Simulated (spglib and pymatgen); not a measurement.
# CdAg in Amm2

Space group Amm2 (No. 38); a = 4.7595 Å, b = 2.9508 Å, c = 5.4004 Å, α = 90.00°, β = 90.00°, γ = 90.00°

```json
[
 {"atom": "Cd", "site": "2b", "symmetry": "mm2", "x": "0.5000", "y": "0.5000", "z": "0.1606"},
 {"atom": "Ag", "site": "2a", "symmetry": "mm2", "x": "0.0000", "y": "0.0000", "z": "0.3394"}
]
```

Task: Do the factor-group analysis of the Γ-point phonons.

Result: Point group mm2, 2 atoms in the primitive cell, 6 modes. Γ = 2A1 + 2B1 + 2B2. Acoustic: A1 + B1 + B2. IR active: A1 + B1 + B2. Raman active: A1 + B1 + B2. Silent: none. (Labels as in phonopy's character tables, standard setting.)

Task: Can this crystal be polar, piezoelectric or chiral, and how many independent tensor components has it?

Result: 
```
Item                                                                                    Value
------------------------  -------------------------------------------------------------------
Point group                                                                               mm2
Centre of inversion                                                                        no
Chiral (Sohncke) group                                                                     no
Spontaneous polarisation                                                allowed, components z
Dielectric tensor                                       3 independent; non-zero ε11, ε22, ε33
Piezoelectric tensor                          5 independent; non-zero d15, d24, d31, d32, d33
Elastic tensor            9 independent; non-zero C11, C12, C13, C22, C23, C33, C44, C55, C66
```

(Cartesian frame: a along x, b in the xy plane; Voigt indices.)

The structure is the DFT-relaxed one (GGA, GGA+U or r2SCAN) of Materials Project entry mp-1226728. Worked out with spglib and pymatgen to 0.01 Å.
